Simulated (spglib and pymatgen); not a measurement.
**Li2ZrTeO6 in R3**

Space group R3, hexagonal axes (No. 146); a = b = 5.2458 Å, c = 14.0547 Å, α = β = 90.00°, γ = 120.00°

```json
[
 {"atom": "Li", "site": "3a", "symmetry": "3.", "x": "0.0000", "y": "0.0000", "z": "0.7235"},
 {"atom": "Li", "site": "3a", "symmetry": "3.", "x": "0.0000", "y": "0.0000", "z": "0.2126"},
 {"atom": "Zr", "site": "3a", "symmetry": "3.", "x": "0.0000", "y": "0.0000", "z": "0.9991"},
 {"atom": "Te", "site": "3a", "symmetry": "3.", "x": "0.0000", "y": "0.0000", "z": "0.5037"},
 {"atom": "O", "site": "9b", "symmetry": "1", "x": "0.0428", "y": "0.3378", "z": "0.0967"},
 {"atom": "O", "site": "9b", "symmetry": "1", "x": "0.0280", "y": "0.6450", "z": "0.2563"}
]
```

Q: What layers does a cut along (110) meet, and what is the surface unit cell?

A: Surface mesh 5.579 Å × 7.658 Å, angle 94.8°, area 42.57 Å². The stacking repeats (up to a lateral shift) every 2.623 Å. Layers (atoms within 0.1 Å grouped), per mesh:

| layer | height (Å) | atoms | formal charge | gap to next (Å) |
|---|---|---|---|---|
| 1 | 0.00 | Li2 Te Zr | +12 | 0.66 |
| 2 | 0.66 | O | -2 | 0.32 |
| 3 | 0.98 | O2 | -4 | 0.56 |
| 4 | 1.55 | O | -2 | 0.22 |
| 5 | 1.77 | O | -2 | 0.17 |
| 6 | 1.94 | O | -2 | 0.69 |

With formal charges Li +1, Zr +4, Te +6, O -2: the layers are charged, but a repeat unit that starts at layer 4 has no dipole, Tasker type II (non-polar for that cut).

Structure: Materials Project mp-6782, relaxed with DFT. By spglib and pymatgen, symprec 0.01 Å.
